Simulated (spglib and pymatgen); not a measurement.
Simulated powder pattern, Cu Kα, λ = 1.54184 Å (kinematic, ideal powder, no thermal factors, no anomalous dispersion; the 14 strongest lines at most, above 1 %, up to 2θ = 90°):

```json
[
 {"2θ (°)": "19.06", "I/Imax (%)": "38"},
 {"2θ (°)": "19.11", "I/Imax (%)": "29"},
 {"2θ (°)": "19.52", "I/Imax (%)": "32"},
 {"2θ (°)": "19.59", "I/Imax (%)": "33"},
 {"2θ (°)": "22.92", "I/Imax (%)": "79"},
 {"2θ (°)": "23.69", "I/Imax (%)": "100"},
 {"2θ (°)": "24.43", "I/Imax (%)": "23"},
 {"2θ (°)": "26.02", "I/Imax (%)": "55"},
 {"2θ (°)": "26.22", "I/Imax (%)": "37"},
 {"2θ (°)": "26.50", "I/Imax (%)": "25"},
 {"2θ (°)": "26.61", "I/Imax (%)": "90"},
 {"2θ (°)": "27.52", "I/Imax (%)": "26"},
 {"2θ (°)": "29.59", "I/Imax (%)": "28"},
 {"2θ (°)": "52.44", "I/Imax (%)": "25"}
]
```

**Question.** To which candidate does the pattern belong?
A) LiMg4Al(MoO4)6, P1 (No. 1), a = 6.9950 Å, b = 8.3803 Å, c = 9.8674 Å, α = 95.89°, β = 107.12°, γ = 101.61°
B) LiMgAl(MoO4)3, P-1 (No. 2), a = 6.7988 Å, b = 6.8841 Å, c = 11.5311 Å, α = 77.68°, β = 85.95°, γ = 78.14°
C) LiMgIn(MoO4)3, P-1 (No. 2), a = 7.1005 Å, b = 8.6171 Å, c = 9.9313 Å, α = 96.51°, β = 106.47°, γ = 101.75°

**Answer.** A, LiMg4Al(MoO4)6, P1 (No. 1), a = 6.9950 Å, b = 8.3803 Å, c = 9.8674 Å, α = 95.89°, β = 107.12°, γ = 101.61°

Other candidates: LiMgAl(MoO4)3, DFT-relaxed, Materials Project mp-1222672; LiMgIn(MoO4)3, DFT-relaxed, Materials Project mp-558897.

The structure is the DFT-relaxed one (GGA, GGA+U or r2SCAN) of Materials Project entry mp-1222638. By spglib and pymatgen, symprec 0.01 Å.
